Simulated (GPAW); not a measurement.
# Polarising Mo2NO2 MXene monolayer with a field along the normal

The dipole of the cell at several fields, atoms fixed. What does the strongest field give, and what length does the slope stand for?

**Method.** GPAW 26.7.0, plane waves (500 eV), PAW setups, PBE, 12×12 mesh, a dipole layer in the vacuum; geometry relaxed without an applied field with GPAW. The cell's area is 6.86 Å², and e/ε0 = 180.95 V Å.

Results, with one row withheld:

```tsv
field (V/Å)	dipole (e Å)
−0.2	−0.0491
−0.1	−0.0245
−0.05	−0.0123
0.05	0.0123
0.1	0.0245
0.2	0.0491
0.3	?
```

**Question.** What is the dipole at 0.3 V/Å?

A: A line through the 6 points has the slope α = 0.245 e Å per V/Å and the intercept p₀ = 0.0000 e Å (r.m.s. residual 3.1e−05). At 0.3 V/Å it gives p = 0.0000 + 0.245 × 0.3 = 0.0736 e Å; the run gives 0.0736 e Å, so the response stays linear to 0.0 % of the induced part. Dividing by ε0 and the area: α/(ε0 A) = 0.245 × 180.95 / 6.86 = 6.48 Å, against 5.39 Å between the outer nuclei.

**Limits.** This is the electronic response alone; ions that move would add to it in polar layers. No run was spin-polarised, so magnetic states weren't tested.

Wall times in the study that this comes from, which may hold more runs than are used here (GPAW, PBE, Mo2NO2, 5 atoms, k-mesh 12×12), all on 1 thread of Arm Neoverse V1, shared host:

| run | cutoff | runs | wall time |
| --- | --- | --- | --- |
| relaxation | 600 eV | 1 | 24 min |
| whole script | 500 eV | 8 | 52 s to 4.2 min each |

[Logs are printed without paths, hosts, clocks, repeated set-up lines and the standing remarks that a program may print on its own settings, such as how far it seeks lower states.]
